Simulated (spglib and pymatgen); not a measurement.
Cd₃(CuP₅)₂: one structure

A powder of Cd3(CuP5)2 is trigonal.

Simulated powder pattern, Cu Kα, λ = 1.54184 Å (kinematic, ideal powder, no thermal factors, no anomalous dispersion; the 18 strongest lines at most, above 1 %, up to 2θ = 90°):

```tsv
2θ (°)	I/Imax (%)
14.61	21
14.64	15
16.89	27
28.18	13
28.19	11
28.22	10.0
29.46	100
29.52	51
34.17	11
37.32	24
42.14	9.3
42.17	13
44.85	28
44.87	20
49.06	28
49.14	38
52.29	12
58.30	18
```

Problem. What lattice and cell parameters give these lines?

Solution. Centring R, a = b = 7.428 Å, c = 18.154 Å, α = β = 90.00°, γ = 120.00°. Lines: 14.61° (1 0 -1 1), 14.64° (0003), 16.89° (0 1 -1 2), 28.18° (0 2 -2 1), 28.19° (1 1 -2 3), 28.22° (0 1 -1 5), 29.46° (2 0 -2 2), 29.52° (0006), 34.17° (0 2 -2 4), 37.32° (2 1 -3 1), 42.14° (3 0 -3 0), 42.17° (2 1 -3 4), 44.85° (0 3 -3 3)+(3 0 -3 3), 44.87° (1 2 -3 5), 49.06° (2 2 -4 0), 49.14° (2 0 -2 8), 52.29° (0 3 -3 6)+(3 0 -3 6), 58.30° (2 2 -4 6). The structure behind the pattern has space group R3m, hexagonal axes (No. 160); the lines alone need not fix it.

Structure: Materials Project mp-1227011, relaxed with DFT. (spglib and pymatgen; tolerance 0.01 Å.)
